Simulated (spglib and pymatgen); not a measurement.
Film: Cu2B3Ir4, Amm2 (No. 38), a = 2.8081 Å, b = 2.8395 Å, c = 25.5191 Å, α = β = γ = 90.00°.

Substrate: Si, Fd-3m, origin choice 1 (No. 227), a = b = c = 5.4437 Å, α = β = γ = 90.00°; face (110).

**Question.** Find a small coincidence cell for low-index faces of Cu2B3Ir4 on Si (110), and its misfit.

**Answer.** This is not unique; one that fits is lattice matching after Zur and McGill, cells up to 250 Å², about 3 % in length and 1 % in angle, strain as put on the film; geometry alone, chemistry at the interface ignored.

```tsv
film face	film meshes	substrate meshes	area (Å²)	side 1 (Å)	side 2 (Å)	angle (°)	strain 1 (%)	strain 2 (%)
(100)	4	7	146.7	11.55	12.77	84.2	+1.7	-0.6
(010)	none	–	–	–	–	–	–	–
(001)	24	9	188.6	11.55	16.78	76.7	-1.3	-0.4
(110)	none	–	–	–	–	–	–	–
```

Si: The structure is the DFT-relaxed one (GGA, GGA+U or r2SCAN) of Materials Project entry mp-149.

The structure is the DFT-relaxed one (GGA, GGA+U or r2SCAN) of Materials Project entry mp-1225826. Worked out with spglib and pymatgen to 0.01 Å.
